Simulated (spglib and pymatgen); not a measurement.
Simulated powder pattern, Cu Kα1, λ = 1.54056 Å (kinematic, ideal powder, no thermal factors, no anomalous dispersion; the 14 strongest lines at most, above 1 %, up to 2θ = 90°):

| 2θ (°) | I/Imax (%) |
|---|---|
| 18.71 | 21 |
| 30.79 | 100 |
| 36.28 | 12 |
| 37.95 | 3.0 |
| 44.11 | 30 |
| 48.31 | 5.2 |
| 54.76 | 40 |
| 58.39 | 4.8 |
| 64.15 | 19 |
| 67.47 | 4.8 |
| 72.84 | 18 |
| 81.14 | 6.3 |
| 84.19 | 2.8 |
| 89.25 | 22 |

Task: Which structure gives this pattern?
(A) Ba2TmReO6, Fm-3m (No. 225), a = b = c = 8.4117 Å, α = β = γ = 90.00°
(B) Ba2ScReO6, Fm-3m (No. 225), a = b = c = 8.2056 Å, α = β = γ = 90.00°
(C) Ba2ScNbO6, Fm-3m (No. 225), a = b = c = 8.2883 Å, α = β = γ = 90.00°
(D) Ba2GdReO6, Fm-3m (No. 225), a = b = c = 8.5176 Å, α = β = γ = 90.00°

Result: B, Ba2ScReO6, Fm-3m (No. 225), a = b = c = 8.2056 Å, α = β = γ = 90.00°

Other candidates: Ba2GdReO6, DFT-relaxed, Materials Project mp-1207285; Ba2TmReO6, DFT-relaxed, Materials Project mp-13934; Ba2ScNbO6, DFT-relaxed, Materials Project mp-1206644.

Structure: Materials Project mp-1206861, relaxed with DFT. By spglib and pymatgen, symprec 0.01 Å.
